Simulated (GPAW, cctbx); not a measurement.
# What do these deviations say about the bonding?

(CuCl)2(CuBr)2, P-4m2 (no. 115), a = 3.9589 Å, b = 3.9589 Å, c = 11.1845 Å, α = 90.00°, β = 90.00°, γ = 90.00°.

| atom | mult. | x | y | z |
| --- | --- | --- | --- | --- |
| Br1 | 2 | 1/2 | 0 | 0.3671 |
| Cu1 | 2 | 0 | 0 | 0.7674 |
| Cu2 | 1 | 1/2 | 1/2 | 0 |
| Cu3 | 1 | 1/2 | 1/2 | 1/2 |
| Cl1 | 2 | 1/2 | 0 | 0.8833 |

The cell is a (CuCl)2(CuBr)2 superlattice along [001] of the zinc-blende type, started at the mean lattice constant and relaxed freely, with no substrate.

Absolute values of the static structure factors of the conventional cell from DFT (PBE, GPAW) against free spherical atoms, in electrons:

```csv
hkl,d (Å),free atoms,crystal
001,11.184,15.30,15.30
002,5.592,1.97,1.98
100,3.959,0.00,0.00
101,3.732,27.44,27.41
003,3.728,16.31,16.36
102,3.231,131.40,131.52
110,2.799,13.97,13.54
004,2.796,11.07,10.66
111,2.716,24.92,24.84
103,2.714,20.66,20.57
```

**Question.** Which way does charge move, and which reflections show it best?

Project each element's phase sum on the total phase. |F| rises if density moves to atoms that scatter in phase and falls if it moves to atoms that scatter against it; the rule is for low angles, since changes of shape take over beyond. Where all elements are in phase the terms compete, and the compactness of the donor's and the acceptor's density matters too.

| hkl | Br in phase | Cu in phase | Cl in phase | change (e) | (%) |
| --- | --- | --- | --- | --- | --- |
| 001 | +1.3 | -0.2 | -1.5 | +0.01 | 0.0 |
| 002 | +0.2 | 0.0 | -0.2 | 0.00 | 0.0 |
| 100 | 0.0 | 0.0 | 0.0 | 0.00 | - |
| 101 | +1.5 | 0.0 | -1.3 | -0.03 | -0.1 |
| 003 | +1.6 | -0.6 | -1.2 | +0.05 | +0.3 |
| 102 | +1.3 | +3.0 | +1.3 | +0.12 | +0.1 |
| 110 | -2.0 | +4.0 | -2.0 | -0.42 | -3.0 |
| 004 | -2.0 | +3.8 | -2.0 | -0.40 | -3.6 |

Low-angle reflections that set elements apart and change by more than 0.05 e: 003, 110 and 004 (001, 002 and 101 hardly move and tell little). The signs fit a gain of density on Br and Cl and a loss on Cu. The best witness is 004, -3.6 %, where Cl enters with -2.0. The real-space density agrees: Voronoi charges Br -0.10, Cu +0.12, Cl -0.14 e. The shortest bond, Cu–Cl, has Δρ = +0.05 e/Å³ at its midpoint, low for a shared bond; with the charge transfer this is a polar contact. Limits: no Hubbard U on Cu.

What the underlying runs cost (Cu2BrCl), on shared hosts:

| program | run | level | atoms | k-mesh | cutoff | hardware | wall time |
| --- | --- | --- | --- | --- | --- | --- | --- |
| GPAW | relaxation | PBE | 8 | 6×6×2 | 570 eV | 4 MPI ranks of Arm Neoverse V2 | 4.3 min |
| GPAW | SCF and density | PBE | 8 | 6×6×3 | 450 eV | 4 MPI ranks of Arm Neoverse V2 | 18 s |
| cctbx | structure factors | – | – | – | – | 1 thread of Arm Neoverse V2 | 0.24 s |

Each time is that of one step. Some steps read the files of earlier runs, which need not all be listed here.

[Outputs are excerpts: Python notices, other lines and further rows are left out; steps that failed or that the build refused (PBEsol, TPSS) are not shown.]

[Logs are printed without paths, hosts, clocks, repeated set-up lines and the standing remarks that a program may print on its own settings, such as how far it seeks lower states.]
